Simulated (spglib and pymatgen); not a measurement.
# Pr$_{3}$PBr$_{3}$ in I4₁32

Space group I4₁32 (No. 214); a = 11.928 Å, b = 11.928 Å, c = 11.928 Å, α = 90.00°, β = 90.00°, γ = 90.00°

```
atom  site  symmetry       x       y       z
----  ----  --------  ------  ------  ------
Pr     24g       ..2  0.1118  0.3618  0.1250
P       8a       .32  0.1250  0.1250  0.1250
Br     24h       ..2  0.1180  0.1320  0.6250
```

Question: Decompose the zone-centre vibrations into irreducible representations and say which are IR or Raman active.

Answer: Point group 432, 28 atoms in the primitive cell, 84 modes. Γ = 2A1 + 5A2 + 7E + 12T1 + 9T2. Acoustic: T1. IR active: 11T1. Raman active: 2A1 + 7E + 9T2. Silent: 5A2. (Labels as in phonopy's character tables, standard setting.)

Coordinates from mp-1209777 of the Materials Project (computed, not measured). Analysis: spglib and pymatgen, 0.01 Å.
